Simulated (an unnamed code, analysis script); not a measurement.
# CaMn2P2: energy and field at fixed moment, checked by hand

For CaMn2P2, rebuild E(M) from the holding fields alone, and find where a free run should settle.

Method: PBEsol, PAW set soft_1 (files made for PBE), in the unnamed code.

## Step 1: The starting structure

Symmetry: P-3m1, No. 164, trigonal system. The conventional cell has a = 3.795 Å, b = 3.795 Å, c = 6.782 Å, α = 90.00°, β = 90.00°, γ = 120.00°. Nearest to Ca lie 6 P at 2.91 Å. Mn has 4 P at 2.27 to 2.30 Å nearest. Nearest to P lie 4 Mn at 2.27 to 2.30 Å and 3 Ca at 2.91 Å. Farther neighbours are not listed.

As a file:

```cif
data_structure
_symmetry_space_group_name_H-M 'P-3m1'
_symmetry_Int_Tables_number 164
_cell_length_a 3.7946
_cell_length_b 3.7946
_cell_length_c 6.7817
_cell_angle_alpha 90.000
_cell_angle_beta 90.000
_cell_angle_gamma 120.000
_cell_volume 84.57
loop_
_atom_site_label
_atom_site_type_symbol
_atom_site_symmetry_multiplicity
_atom_site_Wyckoff_symbol
_atom_site_fract_x
_atom_site_fract_y
_atom_site_fract_z
_atom_site_occupancy
Ca1 Ca 1 a 0.00000 0.00000 0.00000 1
Mn1 Mn 2 d 0.33333 0.66667 0.61665 1
P1 P 2 d 0.66667 0.33333 0.71801 1
```

The cell comes from the Materials Project, a database of computed structures, and the real compound, where it exists, may take another one.

The cell of this run holds 5 atoms, 2 of them with a starting moment; values «a cell» refer to the cell of the run in question.

## Step 2: One of the runs

Input file input.yaml:

```yaml
crystal:
  lattice:
    - [3.7945547274, 0.0, 0.0]
    - [-1.8972773637, 3.28618079, 0.0]
    - [0.0, 0.0, 6.781744]
  atoms:
    - { symbol: Ca, position: [0.0, 0.0, 0.0] }
    - { symbol: Mn, position: [0.33333333, 0.66666667, 0.61665], spin: 0.2705 }
    - { symbol: Mn, position: [0.66666667, 0.33333333, 0.38335], spin: 0.2705 }
    - { symbol: P, position: [0.66666667, 0.33333333, 0.718005] }
    - { symbol: P, position: [0.33333333, 0.66666667, 0.281995] }
magnetization:
  spin_polarized: true
  initial_magnetization: 0.541
  spin_locking: { lock_magnetization: hard }
kpoints:
  mp_grid: { grid: [12, 12, 6] }
hamiltonian:
  xc: pbesol
  pseudopotentials: { kind: paw, paw: { folder: soft_1 }, xc_functional: pbe }
scf:
  occupations: { method: fermi_dirac, width: 0.05 }
  max_iter: 120
  convergence: { dr2_threshold: 1.0e-08 }
  lower_state_search: "off"
basis:
  ecutwfc: 420.0
```

Started as:

```bash
$ dft run input.yaml --threads 1 --pin off --max-ram 2560MiB --backend cpu --events-out ev --progress --plain --runs-dir out
```

Numbers of over 12 decimals in the logs are rounded to 6 here.

What it wrote:

```text
Engine: dft, x86_64-unknown-linux-gnu
Pseudopotentials: kind: paw
Pseudopotential: Ca, paw, valence charge 10, recommended cutoff 420 eV (normal), soft_1/Ca.paw
Pseudopotential: Mn, paw, valence charge 15, recommended cutoff 420 eV (normal), soft_1/Mn.paw
Pseudopotential: P, paw, valence charge 5, recommended cutoff 420 eV (normal), soft_1/P.paw
Functional definition: PBEsol
[...]
E_nonlocal   = 1071.808603
  E_hartree    = 2613.938234
  E_xc         = -490.840977
  E_vxc        = -562.679726  (∫ρ·V_xc dr)
  E_paw        = -4524.122407  (= ΣΔE_a)
  E_vpaw       = -785.128570  (= ΣTr[D̂ρ^β])
  E_aug_tail   = 0.000185  (compensation charges beyond the density's cutoff)
  E_ewald      = -4084.035975
  E_core_change = 0.550288  (= ΣΔE_core)
  E_smearing   = -0.059193  (= −TS)
  E_closure    = -0.000000  (closes the sum)
  Σ components = -11014.526879   (vs F -11014.526879, Δ=0.00e0)
[key lines of the parts left out:]
SCF converged after 14 iterations
Magnetization: 0.5410 μB (25.2705 up, 24.7295 down)
Free energy (F): -11014.526879 eV
Fermi energy:    10.776135 (↑ 10.720209, ↓ 10.832062) eV
```

Run time: 1.9 min. Hardware: 1 thread of Intel Xeon at 2.50GHz (Skylake/Cascade Lake), shared host; peak memory 0.59 GiB.

## Step 3: The table

The runs differ in the fixed total moment M alone. Energies count from a run without spin. The field is B = (E_F↑ − E_F↓)/2μB.

| M (μB a cell) | E (meV a cell) | B (T) |
| --- | --- | --- |
| 0.541 | -15.60 | -966 |
| 1.083 | ? | -1698 |
| 1.624 | -119.21 | -2173 |
| 2.165 | -192.37 | -2450 |
| 2.706 | -267.59 | -2239 |
| 3.248 | -324.81 | -1309 |
| 3.789 | -344.69 | 121 |
| 4.33 | -316.67 | 1707 |
| 4.872 | -234.88 | 3548 |

Wanted: E at M = 1.083 μB.

## Step 4: The relation

Moving δN electrons from the down to the up channel costs (E_F↑ − E_F↓) δN and raises M by 2 μB δN, so dE/dM = (E_F↑ − E_F↓)/2μB = B, and one tesla is 0.05788 meV per μB. Between neighbours the trapezoid rule gives ΔE ≈ ½ (B₁ + B₂) ΔM × 0.05788:

| from M | to M | ΔE by the rule (meV) | ΔE of the runs (meV) |
| --- | --- | --- | --- |
| 0.541 | 1.083 | -41.80 | ? |
| 1.083 | 1.624 | -60.62 | ? |
| 1.624 | 2.165 | -72.39 | -73.16 |
| 2.165 | 2.706 | -73.42 | -75.22 |
| 2.706 | 3.248 | -55.66 | -57.21 |
| 3.248 | 3.789 | -18.61 | -19.89 |
| 3.789 | 4.33 | 28.62 | 28.02 |
| 4.33 | 4.872 | 82.43 | 81.79 |

So E(1.083) ≈ -15.60 + ½ × (-966 + -1698) × 0.542 × 0.05788 = -57.39 meV.

## Step 5: Where the field vanishes

B changes sign from negative to positive between 3.248 and 3.789 μB, a minimum of E. Linear interpolation puts B = 0 at M = 3.248 + 1309 × 0.541 / 1430 = 3.74 μB.

## Step 6: Outcome

| Quantity | Value |
| --- | --- |
| predicted energy | -57.4 meV |
| computed energy | -58.1 meV |
| moment at B = 0, by hand and by a free run | 3.74 and 3.75 μB |

The rule predicts -57.39 meV, and the run gave -58.13 meV; the trapezoid rule takes B as linear between the points. A free run settled at 3.75 μB, against 3.74 μB by hand. Only parallel starts were used; spin–orbit coupling and spin fluctuations are left out. Energies are free energies at a smearing of 0.05 eV, and with partly filled levels differences shift, at times strongly, as the smearing goes to zero. In doubt: the program's search for lower states was switched off, so a lower magnetic state than those reached may exist.

[Logs and program files are shortened in this print: banners, set-up blocks, solver, clock and traceback lines can be left out without a mark of their own.]

[Logs are printed without paths, hosts, clocks, repeated set-up lines and the standing remarks that a program may print on its own settings, such as how far it seeks lower states.]

[Hosts, paths, dates, database ids (printed as entryN), source tags and the programs' standing remarks are cut or masked in the printed files.]
